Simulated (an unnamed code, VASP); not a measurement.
# Mg (Magnesium) in two plane-wave programs

Aim: how closely do two programs agree when they are given the same cell, functional and k mesh? The cell comes out of the VASP series on this material, whose earlier steps may have relaxed, scaled or displaced it; both programs get it as it stands.

Method: plane waves, with VASP 6.6.1 beside it; relaxation of cell and atoms at r2SCAN with rVV10, in the unnamed code.

## 1. The starting structure

The structure is hexagonal, space group P6_3/mmc (No. 194). The conventional cell has a = 3.168 Å, b = 3.168 Å, c = 5.152 Å, α = 90.00°, β = 90.00°, γ = 120.00°. Mg has 12 Mg at 3.16 to 3.17 Å nearest.

Structure file:

```
Mg
1.0
     3.16802    0.00000    0.00000
    -1.58401    2.74358    0.00000
     0.00000    0.00000    5.15163
Mg
2
Cartesian
  1.5840 0.9145 3.8637
  0.0000 1.8291 1.2879
```

## 2. VASP: relaxation of cell and atoms, r2SCAN with rVV10

The relaxed volume is the usual yardstick between codes: its relative difference is about their pressure difference at one cell divided by the bulk modulus.

Lines of VASP's logs that name or quote its potential files are left out.

INCAR reads:

```
SYSTEM = Mg
PREC = Accurate
ENCUT = 450
EDIFF = 1E-06
NELM = 100
ISMEAR = 1
SIGMA = 0.1
LREAL = .FALSE.
ALGO = Normal
METAGGA = R2SCAN
LUSE_VDW = .TRUE.
IVDW_NL = 2
BPARAM = 11.95
CPARAM = 0.0093
LASPH = .TRUE.
LORBIT = 11
LWAVE = .FALSE.
LCHARG = .FALSE.
KPAR = 2
IBRION = 2
NSW = 50
ISIF = 3
EDIFFG = -0.01
```

POSCAR reads:

```
Mg
1.0
    3.1680150774      0.0000000000      0.0000000000
   -1.5840075387      2.7435815366      0.0000000000
    0.0000000000      0.0000000000      5.1516254751
Mg
2
Direct
    0.6666666667      0.3333333333      0.7500000000
    0.3333333333      0.6666666667      0.2500000000
```

KPOINTS reads:

```
Automatic mesh
0
Gamma
10 10 6
0 0 0
```

PAW data sets: Mg (PBE family, release 64).

Launch:

```bash
$ mpirun -np 2 vasp_std
```

Numbers of over 12 decimals in the logs are rounded to 6 here.

Output:

```text
[banner, memory and clock lines left out]
running    2 mpi-ranks, on    1 nodes
 distrk:  each k-point on    1 cores,    2 groups
 distr:  one band on    1 cores,    1 groups

 POSCAR found type information on POSCAR Mg
 POSCAR found :  1 types and       2 ions
|                                                                             |
|               ----> ADVICE to this user running VASP <----                  |
|                                                                             |
|     You have switched on vdW-DFT.                                           |
|     This routine was written and supplied by Jiri Klimes. We recommend      |
|     that you carefully read and cite the following publications:            |
|       J. Klimes, D.R. Bowler, A. Michelides                                 |
|          J. Phys.: Cond Matt. 22 022201 (2010)                              |
|       J. Klimes, D.R. Bowler, A. Michelides                                 |
|          Phys. Rev. B. 83, 195131 (2011)                                    |
|     and references therein.                                                 |
|                                                                             |

|                                                                             |
|               ----> ADVICE to this user running VASP <----                  |
|                                                                             |
|     You enforced a specific xc type in the INCAR file but a different       |
|     [... a line on the potential file left out ...]
|     I HOPE YOU KNOW WHAT YOU ARE DOING!                                     |
|                                                                             |

 LDA part: xc-table for (None), standard interpolation
 POSCAR, INCAR and KPOINTS ok, starting setup
 FFT: planning ... GRIDC
 FFT: planning ... GRID_SOFT
 FFT: planning ... GRID
 WAVECAR not read
 entering main loop
       N       E                     dE             d eps       ncg     rms          rms(c)
Total rVV10 correction in eV:      0.2407955    10.5513600
Total rVV10 correction in eV:      0.2407955    10.5513600
DAV:   1    -0.509740224814E+01   -0.50974E+01   -0.12776E+03   672   0.444E+02
DAV:   2    -0.806567088703E+01   -0.29683E+01   -0.27980E+01   906   0.293E+01
DAV:   3    -0.808590194297E+01   -0.20231E-01   -0.20146E-01   978   0.332E+00
DAV:   4    -0.808599368319E+01   -0.91740E-04   -0.91415E-04   942   0.173E-01
DAV:   5    -0.808599459143E+01   -0.90824E-06   -0.90792E-06   918   0.109E-02    0.945E-01
Total rVV10 correction in eV:      0.2399562    10.5513600
Total rVV10 correction in eV:      0.2399562    10.5513600
DAV:   6    -0.803221005367E+01    0.53785E-01   -0.10481E-01   810   0.198E+00    0.697E-01
Total rVV10 correction in eV:      0.2391211    10.5513600
Total rVV10 correction in eV:      0.2391211    10.5513600
DAV:   7    -0.804522342371E+01   -0.13013E-01   -0.17677E-02   738   0.164E+00    0.198E-01
Total rVV10 correction in eV:      0.2391167    10.5513600
Total rVV10 correction in eV:      0.2391167    10.5513600
DAV:   8    -0.804541549694E+01   -0.19207E-03   -0.31048E-04   930   0.204E-01    0.207E-02
Total rVV10 correction in eV:      0.2390592    10.5513600
Total rVV10 correction in eV:      0.2390592    10.5513600
DAV:   9    -0.804541218279E+01    0.33141E-05   -0.12501E-05   792   0.274E-02    0.197E-03
Total rVV10 correction in eV:      0.2390515    10.5513600
Total rVV10 correction in eV:      0.2390515    10.5513600
DAV:  10    -0.804541316794E+01   -0.98515E-06   -0.18180E-07   636   0.370E-03
Total rVV10 correction in eV:      0.2390485    10.5513600
Total rVV10 correction in eV:      0.2390485    10.5513600
Total rVV10 correction in eV:      0.2390485    10.5513600
Total rVV10 correction in eV:      0.2390485    10.5513600
   1 F= -.80454132E+01 E0= -.80447756E+01  d E =-.804541E+01
 curvature:   0.00 expect dE= 0.000E+00 dE for cont linesearch  0.000E+00
 trial: gam= 0.00000 g(F)=  0.815E-45 g(S)=  0.645E-05 ort = 0.000E+00 (trialstep = 0.100E+01)
 search vector abs. value=  0.645E-05
 reached required accuracy - stopping structural energy minimisation
```

From OUTCAR (step 2):

```text
ion  position               nearest neighbor table
   1  0.667  0.333  0.750-   2 3.16   2 3.16   2 3.16   2 3.16   2 3.16   2 3.16
   2  0.333  0.667  0.250-   1 3.16   1 3.16   1 3.16   1 3.16   1 3.16   1 3.16

  LATTYP: Found a hexagonal cell.
 ALAT       =     3.1680150774
 C/A-ratio  =     1.6261366658

 Subroutine GETGRP returns: Found 24 space group operations
 (whereof 12 operations were pure point group operations)

The static configuration has the point symmetry D_3d.
 The point group associated with its full space group is D_6h.

 Found     56 irreducible k-points:

   k-points           NKPTS =     56   k-points in BZ     NKDIM =     56   number of bands    NBANDS=      6

   dimension x,y,z NGX =    24 NGY =   24 NGZ =   36
   dimension x,y,z NGXF=    48 NGYF=   48 NGZF=   72

   ENCUT  =  450.0 eV  33.07 Ry    5.75 a.u.   5.48  5.48  8.91*2*pi/ulx,y,z

   NELECT =       4.0000    total number of electrons

 k-points in reciprocal lattice and weights: Automatic mesh
   0.00000000  0.00000000  0.00000000       0.002
   0.10000000  0.00000000  0.00000000       0.010
   0.20000000  0.00000000  0.00000000       0.010
   0.30000000 -0.00000000  0.00000000       0.010
   0.40000000 -0.00000000  0.00000000       0.010
   0.50000000  0.00000000  0.00000000       0.005
   0.10000000  0.10000000  0.00000000       0.010
   0.20000000  0.10000000  0.00000000       0.020
   0.30000000  0.10000000  0.00000000       0.020
[...]
0.40000000  0.20000000  0.50000000       0.010
   0.30000000  0.30000000  0.50000000       0.010

 average (electrostatic) potential at core
       1 -42.3115       2 -42.3115

 E-fermi :   2.8735

 k-point     1 :       0.0000    0.0000    0.0000
  band No.  band energies     occupation
      1      -4.7339      2.00000
      2       0.8111      2.00000
      3       1.5555      2.00000
      4      14.6372      0.00000
      5      14.6374      0.00000
      6      14.8563      0.00000

 k-point     2 :       0.1000    0.0000    0.0000
  band No.  band energies     occupation
      1      -4.5206      2.00000
      2       1.0078      2.00000
      3       1.7578      2.00000
      4      11.6466      0.00000
      5      13.1547      0.00000
      6      13.9654      0.00000

 k-point     3 :       0.2000    0.0000    0.0000
  band No.  band energies     occupation
      1      -3.8835      2.00000
      2       1.5984      2.00000
      3       2.3485      2.00000
      4       8.4360      0.00000
      5      11.9115      0.00000
      6      12.2855      0.00000

  Total        0.0002939      0.0002939     -0.0163480      0.0000000      0.0000000     -0.0000000
  in kB        0.0105157      0.0105157     -0.5849605      0.0000000      0.0000000     -0.0000000
  external PRESSURE =      -0.1879764 kB  Pullay stress =       0.0000000 kB

  energy-cutoff  :      450.00
  volume of cell :       44.78
      direct lattice vectors                 reciprocal lattice vectors
     3.168015077  0.000000000  0.000000000     0.315655063  0.182243536  0.000000000
    -1.584007539  2.743581537  0.000000000     0.000000000  0.364487072  0.000000000
     0.000000000  0.000000000  5.151625475     0.000000000  0.000000000  0.194113490

 POSITION                                       TOTAL-FORCE (eV/Angst)
 -----------------------------------------------------------------------------------
      1.58401      0.91453      3.86372        -0.000000     -0.000000      0.000000
     -0.00000      1.82905      1.28791         0.000000      0.000000      0.000000
 -----------------------------------------------------------------------------------
    total drift:                                0.000000     -0.000000      0.000000

  FREE ENERGIE OF THE ION-ELECTRON SYSTEM (eV)
  ---------------------------------------------------
  free  energy   TOTEN  =        -8.0454131679 eV

  energy  without entropy=       -8.0435005059  energy(sigma->0) =       -8.04477561

 reached required accuracy - stopping structural energy minimisation

 total charge
# of ion       s       p       d       tot
------------------------------------------
    1        0.196   0.133   0.012   0.340
    2        0.196   0.133   0.012   0.340
--------------------------------------------------
tot          0.391   0.265   0.023   0.680

[... 3 further parts left out ...]
```

CONTCAR:

```
Mg
   1.00000000000000
     3.1680150774000002    0.0000000000000000    0.0000000000000000
    -1.5840075387000001    2.7435815365999998    0.0000000000000000
     0.0000000000000000    0.0000000000000000    5.1516254751000004
  Mg
     2
Direct
     0.6666666667000030    0.3333333332999970    0.7500000000000000
     0.3333333332999970    0.6666666667000030    0.2500000000000000
```

The run keeps the 24 symmetry operations of its start, so it cannot find a distortion of lower symmetry.

## 3. The unnamed code: relaxation of cell and atoms, r2SCAN with rVV10

The unnamed code runs on its default PAW (the set named soft_2) files.

The same cell, functional, mesh and smearing now go to the unnamed code, which takes its cutoff from its data sets.

input.yaml reads:

```yaml
crystal:
  lattice:
    - [3.1680150774, 0.0, 0.0]
    - [-1.5840075387, 2.7435815366, 0.0]
    - [0.0, 0.0, 5.1516254751]
  atoms:
    - { symbol: Mg, position: [0.6666666667, 0.3333333333, 0.75] }
    - { symbol: Mg, position: [0.3333333333, 0.6666666667, 0.25] }
hamiltonian:
  xc: r2scan
  pseudopotentials: { kind: paw }
  dispersion: rvv10
kpoints:
  mp_grid: { grid: [10, 10, 6] }
scf:
  occupations: { method: methfessel_paxton, width: 0.1 }
relax:
  f_tol: 0.01
  max_steps: 60
  cell: { stress_tol: 0.05 }
output:
  forces: true
  stress: true
```

Launch:

```bash
$ dft run input.yaml --threads 4 --pin off --max-ram 9216MiB --backend cpu --events-out ev --progress --plain --runs-dir out
```

Output:

```text
Engine: dft, aarch64-unknown-linux-gnu
Pseudopotentials: kind: paw
Pseudopotential: Mg, paw, valence charge 10, recommended cutoff 500 eV (meta_gga), Mg.paw
Functional definition: r2SCAN+rVV10
  parameter k0 = 0.174
  parameter k1 = 0.065
  parameter a1 = 4.9479
  exchange = r2scan_x(k0 = k0, k1 = k1, a1 = a1)
  correlation = r2scan_c + rvv10(11.95, 0.0093)
Crystal: 2 atoms, lattice volume = 44.776 Å³
Basis set: ecut = 500 eV, 1105 PW (Γ), exchange–correlation on 108×108×180 points (64 copies of the dense FFT grid, shifted against one another)
Bands: 14, of which v1, the nominal top of the filled ones, is band 10 counted from 1 (9 counted from 0)
Symmetry: 24 space group operations
Space group: P63/mmc (ITA 194), of the structure as read, at distance tolerance 3.6e-5 Å
k-points: 56 of 600
Non-local potential: Mg, projectors of the file, l = 0: 3, l = 1: 2, l = 2: 1
PAW form: soft (Blöchl's): semilocal exchange-correlation on the pseudo side does not see the compensation charge
rVV10 density: all electrons in the spheres
PAW frozen core: Mg, regenerated for the run's functional (the file was generated under x = pbe(κ = 0.804, μ = 0.219515), c = pbe(β = 0.066725))
PAW one-centre angular grid: Mg, 302 points (default); XC on 224 Gauss nodes
Initial density: superposition of atomic densities (neutral atoms: chi_scale 0, normalization atom), corrected by the library's trained network
Initial wavefunctions: pseudopotential atomic-orbital guess
Functional: x = r2scan, c = r2scan + rvv10(b = 11.95, C = 0.0093); τ floored in thin density (d = 2e-4 eV/Å³)
SCF iter   1: F=—  HF=-3851.942823 eV  |F-HF|=—  |Δ(HF+E_count)|=         —  Δρ=7.30e-3  dr2=7.60e-3  dr2_τ=6.68e-4  ethr=1.77e-3  ⟨swp⟩=5.0  Hψ=4199  notcnv=0
preconditioner: auto → none  [metal: Δε(μ)=0.020 eV  Ē_g=7.522 eV  σ=0.100 eV  W_gap=0.17  n_scr=8 (ndim 8)  ℏωp=11.1 eV  f_vac=0.000  D(μ)=1.98/eV (n_scr^D=22)  sad-step TF]
SCF iter   2: F=—  HF=-3851.950871 eV  |F-HF|=—  |Δ(HF+E_count)|=   8.05e-3  S|Δr|=    0.00e0  Δρ=3.05e-3  dr2=1.93e-3  dr2_τ=5.40e-5  ethr=3.80e-5  ⟨swp⟩=2.0  Hψ=2016  notcnv=0
SCF iter   3: F=—  HF=-3851.951339 eV  |F-HF|=—  |Δ(HF+E_count)|=   4.68e-4  S|Δr|=    0.00e0  Δρ=6.24e-4  dr2=1.09e-4  dr2_τ=3.99e-6  ethr=9.64e-6  ⟨swp⟩=2.9  Hψ=1340  notcnv=0
SCF iter   4: F=—  HF=-3851.951405 eV  |F-HF|=—  |Δ(HF+E_count)|=   6.61e-5  S|Δr|=    0.00e0  Δρ=5.90e-5  dr2=1.17e-6  dr2_τ=3.72e-8  ethr=5.45e-7  ⟨swp⟩=1.6  Hψ=838  notcnv=0
SCF iter   5: F=—  HF=-3851.951407 eV  |F-HF|=—  |Δ(HF+E_count)|=   1.84e-6  S|Δr|=    0.00e0  Δρ=4.07e-6  dr2=3.87e-9  dr2_τ=3.70e-10  ethr=5.00e-10  ⟨swp⟩=5.0  Hψ=2810  notcnv=0
SCF iter   6: F=-3851.951407 eV  HF=-3851.951407 eV  |F-HF|=6.37e-12  |Δ(HF+E_count)|=   6.55e-9  S|Δr|=    0.00e0  Δρ=3.06e-7  dr2=4.90e-11  dr2_τ=1.41e-12  ethr=1.93e-11  ⟨swp⟩=1.3  Hψ=2390  notcnv=0
SCF 1 converged in 6 iterations: F = -3851.951407 eV  dr2 = 4.90e-11
  greatest PAW one-centre occupation: 1.000 electrons in one spin orbital (limit 2), on the Mg atom at site 1 (counted from 0), in its partial waves of l = 0
relax step   1: F+E_penalty+E_count = -3851.95140697 eV  Δ(F+E_penalty+E_count) = +0.000e0 eV  max|allowed force component| = 4.626e-17 eV/Å  Δτ_max = 0.0000 Å  P = +0.234 GPa  Ω = 44.776 Å³  (6 SCF iters, dr2 threshold 1.00e-7 eV, accepted)
[... from here on, the SCF cycles and remarks between the steps are left out ...]
relax step   2: F+E_penalty+E_count = -3851.95156921 eV  Δ(F+E_penalty+E_count) = -1.622e-4 eV  max|allowed force component| = 6.708e-17 eV/Å  Δτ_max = 0.0000 Å  P = +0.020 GPa  Ω = 45.011 Å³  energy of the carried Pulay correction = -4.240e-5 eV  (3 SCF iters, dr2 threshold 1.78e-7 eV, accepted)
relax step   3: F+E_penalty+E_count = -3851.95158704 eV  Δ(F+E_penalty+E_count) = -1.783e-5 eV  max|allowed force component| = 3.701e-17 eV/Å  Δτ_max = 0.0000 Å  P = -0.015 GPa  Ω = 45.046 Å³  energy of the carried Pulay correction = -4.858e-5 eV  (4 SCF iters, dr2 threshold 6.35e-9 eV, accepted)
relax step   4: F+E_penalty+E_count = -3851.94247382 eV  Δ(F+E_penalty+E_count) = +9.113e-3 eV  max|allowed force component| = 6.939e-18 eV/Å  Δτ_max = 0.0000 Å  P = -0.447 GPa  Ω = 45.661 Å³  energy of the carried Pulay correction = -1.574e-4 eV  (4 SCF iters, dr2 threshold 1.92e-8 eV, rejected (line search))
relax step   5: F+E_penalty+E_count = -3851.95160646 eV  Δ(F+E_penalty+E_count) = -1.942e-5 eV  max|allowed force component| = 7.748e-17 eV/Å  Δτ_max = 0.0000 Å  P = -0.029 GPa  Ω = 45.057 Å³  energy of the carried Pulay correction = -5.057e-5 eV  (7 SCF iters, accepted)
relax step   6: F+E_penalty+E_count = -3851.95163356 eV  Δ(F+E_penalty+E_count) = -2.710e-5 eV  max|allowed force component| = 3.701e-17 eV/Å  Δτ_max = 0.0000 Å  P = -0.001 GPa  Ω = 45.024 Å³  energy of the carried Pulay correction = -4.456e-5 eV  (4 SCF iters, dr2 threshold 2.61e-8 eV, accepted)
relax step   7: F+E_penalty+E_count = -3851.95165778 eV  Δ(F+E_penalty+E_count) = -2.422e-5 eV  max|allowed force component| = 9.252e-17 eV/Å  Δτ_max = 0.0000 Å  P = +0.003 GPa  Ω = 45.016 Å³  energy of the carried Pulay correction = -4.326e-5 eV  (3 SCF iters, dr2 threshold 2.40e-8 eV, accepted)
relax step   8: F+E_penalty+E_count = -3851.95169861 eV  Δ(F+E_penalty+E_count) = -4.083e-5 eV  max|allowed force component| = 9.252e-17 eV/Å  Δτ_max = 0.0000 Å  P = +0.002 GPa  Ω = 45.016 Å³  stress off target by 2.59e-2 GPa  SCF on the basis re-selected at this cell (its energy is not comparable with the rows above)  (4 SCF iters)
basis re-selected at this cell: Δ(F+E_penalty+E_count) = -4.083e-5 eV, ΔP = -0.000 GPa vs the last step (what re-selecting the basis moved, of the pressure what is left beyond the Pulay correction that the steps carried, after the strain that the cell walked since its last selection, with what the two solves' SCF thresholds leave and, on support functions, any second-order correction that the steps lacked; it is no m [...]
SCF converged after 4 iterations
Stability not checked: this state was not tested for a lower state beside it, because cold or Methfessel-Paxton smearing, or corrected tetrahedra, fill the levels in a way that the test cannot read (fill_not_monotonic; see scf.lower_state_search)
Free energy (F): -3851.951699 eV
Harris-Foulkes:  -3851.951699 eV  (|F-HF|=5.91e-12)
Internal energy: -3851.949950 eV  (E = F + TS)
E sigma→0 (E₀):  -3851.951261 eV
Entropy (-TS):   -0.001749 eV (-0.875 meV/atom)
Fermi energy:    5.920163 eV
--- Per-component energies (eV) ---
  E_band       = -739.372702
  E_kinetic    = 148.832661
  E_local      = -3227.853655  (includes V_loc(G=0)·N_el)
  E_nonlocal   = 191.722740
  E_hartree    = 1152.863388
  E_xc         = -52.038471
  E_vxc        = -76.176230  (∫ρ·V_xc dr)
  E_paw        = -592.481971  (= ΣΔE_a)
  E_vpaw       = -86.631542  (= ΣTr[D̂ρ^β])
  E_aug_tail   = -0.000005  (compensation charges beyond the density's cutoff)
  E_vtau       = 5.006548  (kinetic-family band-sum trace: ∫τ·v_τ [+ j·A + Jᵃ·Aᵃ] dr)
  E_ewald      = -1472.942221
  E_core_change = -0.052416  (= ΣΔE_core)
  E_smearing   = -0.001749  (= −TS)
  E_closure    = -0.000000  (closes the sum)
  Σ components = -3851.951699   (vs F -3851.951699, Δ=0.00e0)
--- Forces (eV/Å), atoms counted from 1 ---
  atom   1  Mg     0.00000000    -0.00000000     0.00000000
  atom   2  Mg    -0.00000000     0.00000000    -0.00000000
  max |Σ_I F_I| component: 4.63e-18 eV/Å
--- Stress (GPa, compression-positive) ---
        0.016559      -0.000000      -0.000000
        0.000000       0.016559      -0.000000
       -0.000000      -0.000000      -0.025911
  P = ⅓ Tr σ = 0.0024 GPa (0.024 kbar)
--- Relaxed structure (7 steps of the walk, 6 accepted, 1 SCFs on fresh bases) ---
  F+E_penalty+E_count = -3851.95169861 eV   max|allowed force component| = 9.252e-17 eV/Å   (the final SCF, on the basis selected at the relaxed cell)
  cell:  # Å, volume = 45.0164 Å³
    - [3.179935, 0, 0]
    - [-1.589967, 2.753904, 0]
    - [0, 0, 5.140482]
  atoms:
    - { symbol: Mg, position: [0.666667, 0.333333, 0.75] }
    - { symbol: Mg, position: [0.333333, 0.666667, 0.25] }
```

Run time: 11 s. Hardware: 4 threads of Arm Neoverse V2, shared host; peak memory 0.47 GiB; 39 s of CPU time.

## 4. Side by side

Known differences besides the PAW data sets themselves: VASP keeps PBE cores, the unnamed code makes them for the functional; both relaxations stop at a tolerance, which leaves soft axes loose, and VASP keeps its plane-wave basis; the data sets hold 20 valence electrons in the unnamed code (default PAW (the set named soft_2) files) and 4 in VASP; the cutoff is 500 eV in the unnamed code and 450 eV in VASP; the unnamed code adds a Pulay correction to the stress that steers its cell, VASP none. Total energies have different zeros and are not compared.

Compared:

```
                                         quantity  unnamed  VASP  difference
                                      volume (Å³)   45.02  44.78     +0.54 %
edge a after relaxation, in the typed setting (Å)   3.180  3.168     +0.38 %
edge c after relaxation, in the typed setting (Å)   5.141  5.152     -0.22 %
```

The walks stopped with 0.00 GPa left in the unnamed code and -0.02 GPa in VASP; each walk ends within a tolerance, so the volume difference is uncertain by about these residues over the bulk modulus, most in soft cells.

## 5. What came out

```yaml
difference_in_volume_relaxation_of_cell_and_atoms_r2scan_with_rvv10: 0.54 %
```

What this shows: The difference in volume is 0.54 % (relaxation of cell and atoms, r2SCAN with rVV10), within the 1.2 % picked in this series as the mark of a large difference, as far as the stopping tolerances let one tell. How closely two codes agree says nothing of how well the functional describes the real material.

[Lines on the potential files, build, host, timing and source positions are cut from VASP's logs without a mark.]

[Logs are printed without paths, hosts, clocks, repeated set-up lines and the standing remarks that a program may print on its own settings, such as how far it seeks lower states.]

[Hosts, paths, dates, database ids (printed as entryN), source tags and the programs' standing remarks are cut or masked in the printed files.]
